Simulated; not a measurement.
# Competing hops of Sn vacancy in Ti2SnC (P6_3/mmc), neutral cell

Defect migration in Ti2SnC (P6_3/mmc): Sn vacancy, neutral cell. These are PBE, PAW (plane waves to 420 eV) values and carry that method's errors.

72-site cell at the relaxed PBE lattice, a 2×2×1 k-point mesh through Γ, smearing 0.10 eV, spin-restricted, no finite-size correction. Static, classical nuclei. Forms of the defect that were not tried may lie lower.

Barriers: single points on a 3×3×2 k-point mesh shifted by half a step along c at the bands' geometries.

```tsv
Route	Start site over the lowest site run (eV)	Hop (Å)	Forward barrier (eV)	Backward barrier (eV)	Neighbours at the start	Neighbours at the saddle	Saddle order	Forward, on the band's own sampling (eV)
a nearby Sn atom hops onto the vacant site	0.00	2.90	0.77	0.77	2 Sn at 3.04, 2 Sn at 3.25, Sn at 3.45; 2 Ti at 2.93, 2 Ti at 2.97, 2 Ti at 3.04 Å	Sn at 2.81, Sn at 2.99; 2 Ti at 2.72, 4 Ti at 3.22 Å	not checked, on a symmetry element	0.73
```

Paths come from CI-NEB runs.  A band can be held on a symmetry element, so unchecked saddle points there may be too high.

The whole set of runs took about 1.6 core-hours (a rough figure).
